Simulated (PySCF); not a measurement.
Gas-phase reaction: HfCl₄ + 2 ClO + 2 HCl ⇌ HfCl₂(OH)₂ + 6 Cl

Energies from PySCF, thermal terms from the rigid-rotor harmonic-oscillator model, ideal gas at 1 bar. † marks an energy on the PBE0/def2-TZVP geometry and frequencies. Open shells (unrestricted): ClO (multiplicity 2), Cl (multiplicity 2); the rest are closed-shell singlets. Spin-orbit splitting is ignored; it lowers the true energy and changes the entropy of ClO, Cl. B3LYP is the form with VWN-RPA correlation. Hf: scalar-relativistic def2 core potential, no spin-orbit coupling. HfCl₂(OH)₂: computed as isolated molecules; such fragments, hydroxides, amides, oligomers or adducts are transient or little studied in the gas.

| level | ΔH°(298 K), kJ |
|---|---|
| B3LYP/def2-TZVP† | 438 |
| PBE0/def2-QZVP† | 491 |
| PBE0/def2-SVP† | [?] |
| LDA/def2-TZVP† | [?] |
| ωB97M-V/def2-TZVP† | 476 |

Problem. Complete the blanks.

Solution. 
- PBE0/def2-SVP†, ΔH°(298 K), kJ: 411
- LDA/def2-TZVP†, ΔH°(298 K), kJ: 718
